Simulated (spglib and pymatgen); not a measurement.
The cell below is in an arbitrary setting: basis, origin, orientation and order of atoms are not standard.

```
CELL_PARAMETERS angstrom
     -9.67351    -3.34309     7.79894
      8.97479     0.65975    -9.81585
     -4.34763    -5.60695     8.96578
ATOMIC_POSITIONS crystal
  B  0.32505 0.84787 0.19392
  B  0.41449 0.84787 0.96073
  B  0.16310 0.84787 0.69873
  B  0.08253 0.84787 0.92952
  B  0.94154 0.84787 0.42029
  B  0.66310 0.84787 0.63273
  B  0.27959 0.84787 0.85910
  B  0.02211 0.84787 0.48994
  B  0.19015 0.84787 0.09229
  B  0.91449 0.84787 0.86795
  B  0.82505 0.84787 0.81364
  B  0.44154 0.84787 0.35429
  B  0.52211 0.84787 0.12350
  B  0.69015 0.84787 0.18507
  B  0.77959 0.84787 0.23938
  B  0.58253 0.84787 0.56308
  Fe 0.17412 0.34787 0.07112
  Fe 0.43052 0.34787 0.98190
  Fe 0.93052 0.34787 0.81472
  Fe 0.67412 0.34787 0.23830
  Tb 0.17555 0.34787 0.80360
  Tb 0.67555 0.34787 0.50296
  Tb 0.42909 0.34787 0.24942
  Tb 0.92909 0.34787 0.55006
```

### Question
What is the symmetry of this crystal? Give space group, standard cell and sites.

### Answer
Orthorhombic, point group mmm, Pearson symbol oP24; the primitive cell holds 24 atoms. Sites, in one of the equivalent choices of origin:

Space group Pbam (No. 55); a = 5.904 Å, b = 11.434 Å, c = 3.429 Å, α = β = γ = 90.00°

```tsv
atom	site	symmetry	x	y	z
Tb	4h	..m	0.3732	0.1503	0.5000
Fe	4h	..m	0.3718	0.4164	0.5000
B	4g	..m	0.1122	0.0464	0.0000
B	4g	..m	0.1392	0.4670	0.0000
B	4g	..m	0.0227	0.1901	0.0000
B	4g	..m	0.2198	0.3168	0.0000
```

Structure: Materials Project mp-1208346, relaxed with DFT. Worked out with spglib and pymatgen to 0.01 Å.
